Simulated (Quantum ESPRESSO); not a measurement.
```xyz
10
Lattice="0.0000 4.5256 4.3912 4.5256 0.0000 4.3912 4.5256 4.5256 0.0000" Properties=species:S:1:pos:R:3 pbc="T T T"
Cs     2.2628     2.2628     2.1956
Cs     6.7885     6.7885     6.5868
Li     4.5256     4.5256     4.3912
Y      0.0000     0.0000     0.0000
F      4.5256     4.5256     2.2059
F      4.5256     4.5256     6.5765
F      2.1966     4.5256     4.3912
F      6.8547     4.5256     4.3912
F      4.5256     2.1966     4.3912
F      4.5256     6.8547     4.3912
```
The cell was made here from a computed Materials Project entry: strained by -2 % along the cube axis and by +1 % across it, atoms relaxed (PBE without dispersion, pw.x of a modified build of Quantum ESPRESSO, symmetry kept). The parent is Cs2LiYF6 in Fm-3m; whether this form has been observed was not checked. Stability against distortions was not tested. The run has no spin polarisation.

A lattice sum over point charges, one formal value an element (Cs +1, Li +1, Y +3, F -1), with no Sternheimer factor, costs far less than a self-consistent run. Taken along the main axis of each site's self-consistent tensor, it gives:

| site | V along that axis, point charges (a.u.) |
|---|---|
| Y (atom 4) | 0.000 |
| F1 (atoms 5, 6) | 0.077 |
| F2 (atoms 7, 8, 9, 10) | 0.072 |

### Question
How do the values of PBE PAW (JTH datasets; density from pw.x of Quantum ESPRESSO, gradients reconstructed from it by a script) compare?

### Answer
| site | Vzz, PAW (a.u.) | PAW over point charges |
|---|---|---|
| Y | 0.068 | – |
| F1 | 0.269 | 3.5 |
| F2 | 0.232 | 3.2 |
  Cores are frozen. Against all-electron runs on small test molecules, this scheme's |Vzz| missed by −6 to +4 % (−29 % in KF) on F. Y had no test against all-electron runs.
